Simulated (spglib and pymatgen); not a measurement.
## Sm2Ge2O7: one structure

Space group C2/m (No. 12); a = 7.182 Å, b = 9.326 Å, c = 4.979 Å, α = 90.00°, β = 101.73°, γ = 90.00°

| atom | site | symmetry | x | y | z |
|---|---|---|---|---|---|
| Sm | 4h | 2 | 0.5000 | 0.1963 | 0.5000 |
| Ge | 4i | m | 0.2739 | 0.5000 | 0.0866 |
| O | 8j | 1 | 0.2593 | 0.3452 | 0.2815 |
| O | 4i | m | 0.3924 | 0.0000 | 0.2225 |
| O | 2a | 2/m | 0.0000 | 0.0000 | 0.0000 |

**Question.** Which lines does a powder of this crystal give with Cu Kα radiation (λ = 1.54184 Å)?

**Answer.** Simulated powder pattern, Cu Kα, λ = 1.54184 Å (kinematic, ideal powder, no thermal factors, no anomalous dispersion; the 30 strongest lines at most, above 1 %, up to 2θ = 90°):

| 2θ (°) | d (Å) | I/Imax (%) | hkl |
|---|---|---|---|
| 15.78 | 5.615 | 15 | (110) |
| 18.20 | 4.875 | 19 | (001) |
| 26.08 | 3.417 | 34 | (111) |
| 26.45 | 3.370 | 100 | (021) |
| 28.11 | 3.174 | 58 | (-2 0 1) |
| 31.46 | 2.843 | 29 | (130) |
| 31.88 | 2.807 | 44 | (220) |
| 34.35 | 2.611 | 18 | (201) |
| 35.21 | 2.549 | 14 | (-1 3 1) |
| 36.88 | 2.438 | 12 | (002) |
| 37.77 | 2.382 | 6.7 | (-1 1 2) |
| 37.92 | 2.373 | 13 | (131) |
| 39.56 | 2.278 | 6.9 | (221) |
| 40.34 | 2.236 | 8.2 | (-3 1 1) |
| 40.52 | 2.226 | 6.8 | (-2 0 2) |
| 45.13 | 2.009 | 20 | (-2 2 2) |
| 48.44 | 1.879 | 6.5 | (-2 4 1) |
| 48.65 | 1.872 | 6.3 | (330) |
| 49.24 | 1.851 | 7.7 | (-3 3 1) |
| 49.65 | 1.836 | 6.8 | (202) |
| 50.63 | 1.803 | 8.8 | (150) |
| 51.34 | 1.780 | 21 | (132) |
| 52.02 | 1.758 | 11 | (400) |
| 55.24 | 1.663 | 13 | (151) |
| 55.37 | 1.659 | 9.6 | (331) |
| 55.45 | 1.657 | 12 | (-4 2 1) |
| 56.96 | 1.617 | 10 | (-3 3 2) |
| 62.46 | 1.487 | 8.3 | (-1 5 2) |
| 63.57 | 1.464 | 10 | (-1 3 3) |
| 64.26 | 1.449 | 6.7 | (-3 5 1) |

Coordinates from mp-754621 of the Materials Project (computed, not measured). By spglib and pymatgen, symprec 0.01 Å.
